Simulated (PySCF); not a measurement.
C₈H₈, SMILES C=c1ccc(=C)cc1. The structure is a stationary point at PBE0-D3(BJ)/def2-SVP.

These are PySCF 2.14.0 with PBE0-D3(BJ)/def2-SVP values and carry that method's errors.

Harmonic wavenumbers (cm⁻¹): 107, 275, 323, 382, 396, 467, 487, 628, 658, 711, 762, 793, 827, 839, 848, 901, 910, 952, 981, 987, 1016, 1016, 1147, 1190, 1304, 1353, 1381, 1405, 1462, 1489, 1634, 1671, 1702, 1745, 3171, 3171, 3196, 3196, 3214, 3216, 3277, 3277. Rotational constants (GHz): 5.249, 1.621, 1.238; symmetry number 4.

### Question
Work out the zero-point energy and the ideal-gas rigid-rotor harmonic-oscillator thermochemistry at 298.15 K and 1 atm.

### Answer
ZPE = ½ Σ hcν = ½ × 58469 cm⁻¹ = 349.72 kJ/mol. H − E(el) = 369.72 kJ/mol. Entropy in J/(mol K): translation 166.69, rotation 104.85, vibration 52.98, total 324.52. G − E(el) = 272.96 kJ/mol. Cp = 120.75 J/(mol K). Modes under 150 cm⁻¹ make the vibrational entropy uncertain.
